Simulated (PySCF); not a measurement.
Gas-phase reaction: 2 BClF + 4 F ⇌ 2 BF3 + Cl2

Method: PySCF energies (xtb for GFN2) plus ideal-gas RRHO corrections (1 bar). 'Table' is the NASA 1993 thermochemical table (part measured, part estimated). After a fit of one offset per element over all species, the range-separated, M06-2X, PBE0/def2-QZVP and CCSD(T)/def2-TZVPP enthalpies, where run, lie to one side of the table for BClF (+50 kJ/mol): a fault of the table's entry, another state or a shared error of the levels is possible; this was not checked at source. † marks an energy on the PBE0/def2-TZVP geometry and frequencies; other levels use their own. 6-31G* has spherical d functions here. Open shells (unrestricted): BClF (multiplicity 2), F (multiplicity 2); the rest are closed-shell singlets. GFN2 has no spin-polarisation term. Spin-orbit splitting is ignored; it lowers the true energy and changes the entropy of F. B3LYP is the form with VWN-RPA correlation. For this reaction the table lies outside the span of B3LYP, CCSD(T), M06-2X, MP2, PBE0, r2SCAN, ωB97M-V, ωB97X-V in their largest bases here; which side is off was not settled. The table's entry may be an old estimate for BClF (not checked at source).

```tsv
level	ΔH°(298 K), kJ
table	-1961.3
B3LYP/6-31G*	?
BLYP/def2-TZVP†	?
GFN2-xTB	-1947.3
HF/def2-TZVP†	-1473.4
PBE/def2-TZVP†	-2075.2
PBE0/def2-QZVP†	-2000.2
PBE0/def2-SVP†	-2007.5
PBE0/def2-TZVP	?
LDA/def2-TZVP†	?
ωB97M-V/def2-TZVP†	-2060.9
```

Q: What belongs in the gaps?

A: 
- B3LYP/6-31G*, ΔH°(298 K), kJ: -2040.2
- BLYP/def2-TZVP†, ΔH°(298 K), kJ: -2041.0
- PBE0/def2-TZVP, ΔH°(298 K), kJ: -1996.5
- LDA/def2-TZVP†, ΔH°(298 K), kJ: -2406.6
